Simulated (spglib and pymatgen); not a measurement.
**NaNiAsO4 structure problem**

A powder of NaNiAsO₄ is trigonal.

Simulated powder pattern, Cu Kα1, λ = 1.54056 Å (kinematic, ideal powder, no thermal factors, no anomalous dispersion; the 18 strongest lines at most, above 1 %, up to 2θ = 90°):

| 2θ (°) | I/Imax (%) |
|---|---|
| 9.93 | 100 |
| 20.66 | 20 |
| 24.40 | 8.3 |
| 26.40 | 10 |
| 31.16 | 33 |
| 33.82 | 16 |
| 35.70 | 39 |
| 37.15 | 8.5 |
| 39.57 | 5.5 |
| 48.10 | 10 |
| 49.99 | 4.8 |
| 55.09 | 4.0 |
| 61.32 | 9.7 |
| 62.94 | 5.1 |
| 64.06 | 15 |
| 64.13 | 12 |
| 75.62 | 4.0 |
| 86.47 | 4.7 |

Problem. Assign Miller indices and find the cell.

Solution. Centring R, a = b = 5.0260 Å, c = 26.6928 Å, α = β = 90.00°, γ = 120.00°. Lines: 9.93° (0003), 20.66° (1 0 -1 1), 24.40° (1 0 -1 4), 26.40° (0 1 -1 5), 31.16° (1 0 -1 7), 33.82° (0 1 -1 8), 35.70° (1 1 -2 0), 37.15° (1 1 -2 3)+(2 -1 -1 3), 39.57° (1 0 -1 10), 48.10° (0 2 -2 7), 49.99° (2 0 -2 8), 55.09° (2 -1 -1 12)+(1 1 -2 12), 61.32° (3 -1 -2 7)+(2 1 -3 7), 62.94° (1 2 -3 8)+(3 -2 -1 8), 64.06° (2 -1 -1 15)+(1 1 -2 15), 64.13° (3 0 -3 0), 75.62° (2 2 -4 0), 86.47° (3 0 -3 15)+(0 3 -3 15). The structure behind the pattern has space group R-3, hexagonal axes (No. 148); the lines alone need not fix it.

The structure is the DFT-relaxed one (GGA, GGA+U or r2SCAN) of Materials Project entry mp-558835. (spglib and pymatgen; tolerance 0.01 Å.)
